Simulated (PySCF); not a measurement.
Gas-phase reaction: 2 GaCl2NH2 + 2 Cl2 + GaH2Cl ⇌ 3 GaCl3 + 2 NH3

Energies from PySCF, thermal terms from the rigid-rotor harmonic-oscillator model, ideal gas at 1 bar. † marks an energy on the PBE0/def2-TZVP geometry and frequencies; other levels use their own. MP2 and CCSD(T) freeze the core. All species are closed-shell singlets. B3LYP is the form with VWN-RPA correlation. Ga: all electrons, no relativistic terms. GaCl2NH2, GaH2Cl: computed as isolated molecules; such fragments, hydroxides, amides, oligomers or adducts are transient or little studied in the gas. MP2 isn't extrapolated to the basis-set limit. CCSD(T) isn't extrapolated to the basis-set limit. Warning, point group unlike the PBE0 one: GaCl2NH2 (PBE/def2-SVP).

```tsv
level	ΔH°(298 K), kJ
B3LYP/def2-TZVP†	(withheld)
CCSD(T)/def2-TZVPP†	-685
HF/def2-TZVP†	-731
MP2/def2-TZVPP†	(withheld)
PBE/def2-SVP	-665
PBE/def2-TZVP†	(withheld)
PBE0/def2-QZVP†	(withheld)
PBE0/def2-SVP†	-703
PBE0/def2-TZVP	-669
r2SCAN/def2-TZVP†	-681
ωB97X-V/def2-TZVP†	-668
```

Question: Complete the blanks.

Answer: 
- B3LYP/def2-TZVP†, ΔH°(298 K), kJ: -651
- MP2/def2-TZVPP†, ΔH°(298 K), kJ: -711
- PBE/def2-TZVP†, ΔH°(298 K), kJ: -636
- PBE0/def2-QZVP†, ΔH°(298 K), kJ: -665
